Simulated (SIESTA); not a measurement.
Band structure of FeCuS2 (R3m, 4 atoms in the cell).

```
FeCuS2
1.0
    1.70492     0.98434     5.92358
   -1.70492     0.98434     5.92358
    0.00000    -1.96867     5.92358
Fe Cu S
1 1 2
Direct
  0.00063   0.00063   0.00063
  0.85398   0.85398   0.85398
  0.73065   0.73065   0.73065
  0.26174   0.26174   0.26174
```
Moments meant for the start (each program seeds them in its own way; μB, in the order of the atoms Fe Cu S S): 4.0 0.0 0.0 0.0.

Level of theory: LDA PW92, numerical atomic orbitals DZP, PseudoDojo LDA standard norm-conserving potentials (rewritten from UPF to PSML) in SIESTA.

Settings: XC.functional = LDA; XC.authors = PW92; potentials = PseudoDojo LDA standard; PAO.BasisSize = DZP; PAO.EnergyShift = 0.01 Ry; MeshCutoff = 350 Ry; kgrid.MonkhorstPack = 7 7 7; OccupationFunction = FD; ElectronicTemperature = 580.23 K; Spin = polarized; DM.InitSpin = [1 +4.00, 2 +0.00, 3 +0.00, 4 +0.00]; MaxSCFIterations = 150; SCF.Mixer.Method = Pulay; SCF.Mixer.Weight = 0.1.

The starting cell comes from a database of computed structures (which also holds hypothetical and non-ambient phases and stackings), without a prior relaxation at this level. The moments shrank to a small part of their start, a low-spin state that need not be the lowest. Values carry the incompleteness of an atom-centred basis.

Levels in eV from the Fermi level, bands 21 to 26 of the first spin channel:
| point | 21 | 22 | 23 | 24 | 25 | 26 |
|---|---|---|---|---|---|---|
| Γ | -1.26 | -0.66 | -0.21 | -0.21 | 1.76 | 1.76 |
| L | -1.64 | -1.55 | -1.11 | -0.94 | 0.84 | 1.08 |
| B1 | -1.83 | -1.39 | -0.79 | -0.73 | 0.24 | 1.10 |
| B | -1.83 | -1.39 | -0.79 | -0.73 | 0.24 | 1.10 |
| Z | -1.60 | -0.77 | -0.77 | -0.18 | 2.06 | 2.06 |
| X | -1.86 | -1.40 | -0.78 | -0.70 | 0.18 | 1.09 |
| Q | -1.86 | -1.40 | -0.78 | -0.70 | 0.18 | 1.09 |
| F | -2.02 | -1.32 | -1.09 | -1.00 | 1.58 | 1.79 |
| P1 | -1.98 | -1.40 | -1.07 | -0.97 | 1.24 | 1.61 |
| P | -1.98 | -1.40 | -1.07 | -0.97 | 1.24 | 1.61 |

Bands cross the Fermi level along this path, so the cell is metallic at this level.

Higher empty bands are left out: an atom-centred basis made for the valence describes them poorly.

The net moment of the cell came out as 1.01 μB.
